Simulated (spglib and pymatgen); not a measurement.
GdCo9Si4 in I4/mcm

Space group I4/mcm (No. 140); a = b = 7.7104 Å, c = 11.4480 Å, α = β = γ = 90.00°

| atom | site | symmetry | x | y | z |
|---|---|---|---|---|---|
| Gd | 4a | 422 | 0.0000 | 0.0000 | 0.2500 |
| Co | 16k | m.. | 0.1995 | 0.0699 | 0.0000 |
| Co | 16l | ..m | 0.3711 | 0.1289 | 0.1806 |
| Co | 4d | m.mm | 0.0000 | 0.5000 | 0.0000 |
| Si | 16l | ..m | 0.1694 | 0.3306 | 0.1219 |

### Question
Decompose the zone-centre vibrations into irreducible representations and say which are IR or Raman active.

### Answer
Point group 4/mmm, 28 atoms in the primitive cell, 84 modes. Γ = 6A1g + 5A2g + 4B1g + 6B2g + 9Eg + 3A1u + 7A2u + 6B1u + 3B2u + 13Eu. Acoustic: A2u + Eu. IR active: 6A2u + 12Eu. Raman active: 6A1g + 4B1g + 6B2g + 9Eg. Silent: 5A2g + 3A1u + 6B1u + 3B2u. (Labels as in phonopy's character tables, standard setting.)

### Question
Which tensor components does the point group allow?

### Answer
| Item | Result |
|---|---|
| Point group | 4/mmm |
| Centre of inversion | yes |
| Chiral (Sohncke) group | no |
| Spontaneous polarisation | forbidden |
| Dielectric tensor | 2 independent; non-zero ε11, ε22, ε33 |
| Piezoelectric tensor | all zero |
| Elastic tensor | 6 independent; non-zero C11, C12, C13, C22, C23, C33, C44, C55, C66 |

(Cartesian frame: a along x, b in the xy plane; Voigt indices.)

Coordinates from mp-1193590 of the Materials Project (computed, not measured). (spglib and pymatgen; tolerance 0.01 Å.)
